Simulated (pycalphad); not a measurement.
CALPHAD calculation (pycalphad, COST 507 light-alloy database (1999)), 1 atm. These are 1990s assessments: newer ones move some temperatures and phases. Phase fractions are per mole of atoms.

Give the equilibrium state of Cu-22.12Mg (at.%) at 800 K.


```
T = 800.00 K, P = 101325 Pa, N = 1 mol of atoms
G = -41753 J/mol, H = 6457 J/mol, S = 60.26 J/(mol K)  (SER reference)
chemical potentials (J/mol): Cu -34256, Mg -68146
phase             fraction      x(Cu)      x(Mg)
LAVES_C15           0.6344     0.6784     0.3216
FCC_A1              0.3656     0.9529     0.0471
```

Give the equilibrium state of Cu-22.12Mg (at.%) at 1000 K.

liquid, fraction 0.895, with 21.0 Mg at.%; LAVES_C15, fraction 0.105, with 31.3 Mg at.%.

Database names, with the compositions (at.%) that they take in these runs: LAVES_C15: Cu 67-69 Mg 31-33. FCC_A1 is fcc.
